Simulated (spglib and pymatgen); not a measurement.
**LiFeP₂O₇ in P2₁**

Space group P2₁ (No. 4); a = 4.8276 Å, b = 8.0770 Å, c = 6.9616 Å, α = 90.00°, β = 109.46°, γ = 90.00°

```
atom  site  symmetry       x       y       z
----  ----  --------  ------  ------  ------
Li      2a         1  0.1730  0.3608  0.6646
Fe      2a         1  0.2195  0.0021  0.7345
P       2a         1  0.2055  0.2870  0.0808
P       2a         1  0.5969  0.1818  0.4754
O       2a         1  0.3973  0.1550  0.2422
O       2a         1  0.9363  0.3269  0.1354
O       2a         1  0.1325  0.1994  0.8773
O       2a         1  0.1910  0.5375  0.4819
O       2a         1  0.7532  0.3470  0.4875
O       2a         1  0.3949  0.1828  0.6013
O       2a         1  0.3911  0.4398  0.0851
```

Q: Expand the sites to the full conventional cell.

A: 22 atoms, in fractional coordinates:

```tsv
atom	x	y	z
Li	0.1730	0.3608	0.6646
Li	0.8270	0.8608	0.3354
Fe	0.2195	0.0021	0.7345
Fe	0.7805	0.5021	0.2655
P	0.2055	0.2870	0.0808
P	0.7945	0.7870	0.9192
P	0.4031	0.6818	0.5246
P	0.5969	0.1818	0.4754
O	0.3973	0.1550	0.2422
O	0.6027	0.6550	0.7578
O	0.0637	0.8269	0.8646
O	0.9363	0.3269	0.1354
O	0.1325	0.1994	0.8773
O	0.8675	0.6994	0.1227
O	0.1910	0.5375	0.4819
O	0.8090	0.0375	0.5181
O	0.2468	0.8470	0.5125
O	0.7532	0.3470	0.4875
O	0.3949	0.1828	0.6013
O	0.6051	0.6828	0.3987
O	0.3911	0.4398	0.0851
O	0.6089	0.9398	0.9149
```

The structure is the DFT-relaxed one (GGA, GGA+U or r2SCAN) of Materials Project entry mp-19294. (spglib and pymatgen; tolerance 0.01 Å.)
